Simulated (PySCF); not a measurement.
Gas-phase reaction: 5 C3H6 (cyclic) → 6 CH3 + 3 C3H4 (allene)

Energies from PySCF (xtb for GFN2), thermal terms from the rigid-rotor harmonic-oscillator model, ideal gas at 1 bar. The comparison is the NASA 1993 polynomial table, which mixes measured and estimated data. † marks an energy on the PBE0/def2-TZVP geometry and frequencies; other levels use their own. MP2 and CCSD(T) freeze the core. 6-31G* has spherical d functions here. Open shells (unrestricted): CH3 (multiplicity 2); the rest are closed-shell singlets. GFN2 has no spin-polarisation term. B3LYP is the form with VWN-RPA correlation. MP2 isn't extrapolated to the basis-set limit; its ΔH°(298 K) is 1292.3 kJ in def2-SVP and 1263.6 kJ in def2-TZVPP. CCSD(T) isn't extrapolated to the basis-set limit; its ΔH°(298 K) is 1185.6 kJ in def2-SVP and 1152.2 kJ in def2-TZVPP. The harmonic model lacks anharmonicity and excited electronic states, which grow with temperature; levels with a mode under 35 cm⁻¹ are left out.

| level | ΔH°(298 K), kJ | minus table | ΔG°(600 K), kJ |
|---|---|---|---|
| table | 1187.7 | - | 752.0 |
| B3LYP/6-31G* | 1127.5 | -60.2 | 686.6 |
| B3LYP/def2-TZVP† | 1031.2 | -156.5 | 592.7 |
| BLYP/def2-TZVP† | 950.6 | -237.1 | 512.1 |
| CCSD(T)/def2-TZVPP† | 1152.2 | -35.5 | 713.8 |
| GFN2-xTB | 1810.3 | 622.6 | 1364.8 |
| MP2/def2-SVP† | 1292.3 | 104.6 | 853.8 |
| PBE/def2-TZVP† | 1176.0 | -11.7 | 737.6 |
| PBE0/def2-TZVP | 1213.2 | 25.5 | 774.7 |
| LDA/def2-TZVP† | 1524.1 | 336.4 | 1085.6 |
| ωB97X-V/def2-TZVP† | 1266.4 | 78.7 | 828.0 |
